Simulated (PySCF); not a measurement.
Gas-phase reaction: 3 H₂BNH₂ + 2 B ⇌ borazine + 2 BH₃

Computed with PySCF (xtb for GFN2) and rigid-rotor harmonic-oscillator thermochemistry at 1 bar. † marks an energy on the PBE0/def2-TZVP geometry and frequencies; other levels use their own. MP2 freezes the core. 6-31G* has spherical d functions here. Open shells (unrestricted): B (multiplicity 2, electronic degeneracy 6); the rest are closed-shell singlets. GFN2 has no spin-polarisation term. Spin-orbit splitting is ignored; it lowers the true energy and changes the entropy of B. B3LYP is the form with VWN-RPA correlation. H₂BNH₂: computed as isolated molecules; such fragments, hydroxides, amides, oligomers or adducts are transient or little studied in the gas. MP2 isn't extrapolated to the basis-set limit; its ΔH°(298 K) is -1242.2 kJ in def2-SVP and -1217.8 kJ in def2-TZVPP. The harmonic model lacks anharmonicity and excited electronic states, which grow with temperature; levels with a mode under 35 cm⁻¹ are left out.

```csv
level,"ΔE electronic, kJ","ΔH°(298 K), kJ","ΔS°(298 K), J/K","ΔG°(1400 K), kJ"
B3LYP/6-31G*,-1234,-1237,-329,-771
BLYP/def2-TZVP†,-1150,-1154,-328,-692
GFN2-xTB,-1721,-1725,-326,-1265
HF/6-31G*,-1101,-1106,-329,-639
HF/def2-TZVP†,-1051,-1056,-328,-594
M06-2X/def2-TZVP†,-1227,-1231,-328,-769
MP2/def2-SVP†,-1238,-1242,-328,-780
PBE/def2-SVP,-1245,-1248,-328,-785
PBE0/def2-TZVP,-1211,-1216,-328,-753
LDA/def2-TZVP†,-1335,-1339,-328,-877
ωB97M-V/def2-TZVP†,-1206,-1211,-328,-748
```
ΔH° is lowest at GFN2-xTB and highest at HF/def2-TZVP†. No reference value is set beside these.
